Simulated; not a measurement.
Bond stretch in SiH, doublet.

Levels of theory: NEVPT2 = SC NEVPT2 on CASSCF(5,5)/aug-cc-pVDZ, frozen core; UCCSD(T) = CCSD(T) on UHF/aug-cc-pVDZ, frozen core; NEVPT4(SD) = unnamed code with FIC NEVPT4(SD) on CASSCF(5,5)/aug-cc-pVDZ, frozen core; MRCISD+Q = FIC MRCISD+Q on CASSCF(5,5)/aug-cc-pVDZ, frozen core run with an electronic-structure code; UKS-CAM-B3LYP = unrestricted CAM-B3LYP/aug-cc-pVDZ; UKS-PBE = unrestricted PBE/aug-cc-pVDZ run with an electronic-structure code; UKS-B3LYP = unrestricted B3LYP/aug-cc-pVDZ; UCCSDT(Q) = CCSDT(Q) on UHF/aug-cc-pVDZ, frozen core; FCI = full CI/aug-cc-pVDZ, frozen core run with an electronic-structure code.

Cost and accuracy over the 23 points of the scan, with FCI as yardstick. Costs are rough ratios of core time on shared cores, each with its mean field (Kohn-Sham runs search longer for lower solutions than correlated ones do); the miss is the largest error against full CI of the curve after the mean shift, in kJ/mol.

Q: Which of them comes closest to FCI within 4 times the cost of the cheapest?

A: MRCISD+Q, 1.9 kJ/mol off at most.

| level | relative cost | largest error |
|---|---|---|
| NEVPT2 | 1 | 8.0 |
| UCCSD(T) | 1 | 6.9 |
| NEVPT4(SD) | 1 | 3.9 |
| MRCISD+Q | 1 | 1.9 |
| UKS-CAM-B3LYP | 2 | 15.9 |
| UKS-PBE | 2 | 9.6 |
| UKS-B3LYP | 2 | 13.5 |
| UCCSDT(Q) | 7 | 0.2 |

Costs within a factor of two of each other count as equal.

The unrestricted determinant behind UCCSD(T), UCCSDT(Q) is spin-contaminated at 1.16 to 1.29, 2.11 to 6.15 Å (<S²> up to 1.8, against 0.75 for a pure doublet). The unrestricted determinant behind UKS-CAM-B3LYP is spin-contaminated at 2.50 to 6.15 Å (<S²> up to 1.8, against 0.75 for a pure doublet). The unrestricted determinant behind UKS-PBE, UKS-B3LYP is spin-contaminated at 2.76 to 6.15 Å (<S²> up to 1.8, against 0.75 for a pure doublet).
